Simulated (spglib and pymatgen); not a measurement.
KGd(WO4)2 structure problem

```
CELL_PARAMETERS angstrom
      5.49617    -5.36209     0.00000
      5.49617     5.36209     0.00000
     -4.85631     0.00000     5.70820
ATOMIC_POSITIONS crystal
  K  0.70793 0.29207 0.25000
  K  0.29207 0.70793 0.75000
  Gd 0.72471 0.27529 0.75000
  Gd 0.27529 0.72471 0.25000
  W  0.20018 0.19112 0.21851
  W  0.79982 0.80888 0.78149
  W  0.80888 0.79982 0.28149
  W  0.19112 0.20018 0.71851
  O  0.27928 0.45698 0.31378
  O  0.72072 0.54302 0.68622
  O  0.54302 0.72072 0.18622
  O  0.45698 0.27928 0.81378
  O  0.90935 0.12853 0.96937
  O  0.09065 0.87147 0.03063
  O  0.87147 0.09065 0.53063
  O  0.12853 0.90935 0.46937
  O  0.43903 0.12849 0.37305
  O  0.56097 0.87151 0.62695
  O  0.87151 0.56097 0.12695
  O  0.12849 0.43903 0.87305
  O  0.12393 0.25311 0.44391
  O  0.87607 0.74689 0.55609
  O  0.74689 0.87607 0.05609
  O  0.25311 0.12393 0.94391
```

### Question
Compute the reciprocal basis b1, b2, b3 (a_i·b_j = 2π δ_ij).

### Answer
rows in 1/Å:
```
 0.5716  -0.5859   0.4863
 0.5716   0.5859   0.4863
 0.0000   0.0000   1.1007
```

Zone volume 0.7373 Å⁻³.

### Question
How many irreducible k-points remain of a Γ-centred 8×8×8 mesh, with time reversal?

### Answer
150 of 512.

Structure: Materials Project mp-505647, relaxed with DFT. By spglib and pymatgen, symprec 0.01 Å.
